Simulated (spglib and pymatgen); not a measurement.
**Dy(GePd)$_{2}$ structure problem**

Space group I4/mmm (No. 139); a = 4.225 Å, b = 4.225 Å, c = 10.151 Å, α = 90.00°, β = 90.00°, γ = 90.00°

```json
[
 {"atom": "Dy", "site": "2a", "symmetry": "4/mmm", "x": "0.0000", "y": "0.0000", "z": "0.0000"},
 {"atom": "Ge", "site": "4e", "symmetry": "4mm", "x": "0.0000", "y": "0.0000", "z": "0.3813"},
 {"atom": "Pd", "site": "4d", "symmetry": "-4m2", "x": "0.0000", "y": "0.5000", "z": "0.2500"}
]
```

Question: List the spots of the zero-order Laue zone for the beam along [001].

Answer: one of each Friedel pair, out to 0.95 1/Å (kinematic intensities, thin crystal, no double diffraction; above 0.5 % of the strongest):

| hkl | g (1/Å) | d (Å) | I (%) |
|---|---|---|---|
| 110 | 0.335 | 2.987 | 5.0 |
| 1 -1 0 | 0.335 | 2.987 | 5.0 |
| 200 | 0.473 | 2.112 | 100 |
| 020 | 0.473 | 2.112 | 100 |
| 220 | 0.669 | 1.494 | 53 |
| 2 -2 0 | 0.669 | 1.494 | 53 |
| 310 | 0.749 | 1.336 | 0.7 |
| 3 -1 0 | 0.749 | 1.336 | 0.7 |
| 130 | 0.749 | 1.336 | 0.7 |
| 1 -3 0 | 0.749 | 1.336 | 0.7 |
| 400 | 0.947 | 1.056 | 25 |
| 040 | 0.947 | 1.056 | 25 |

Structure: Materials Project mp-22180, relaxed with DFT. Worked out with spglib and pymatgen to 0.01 Å.
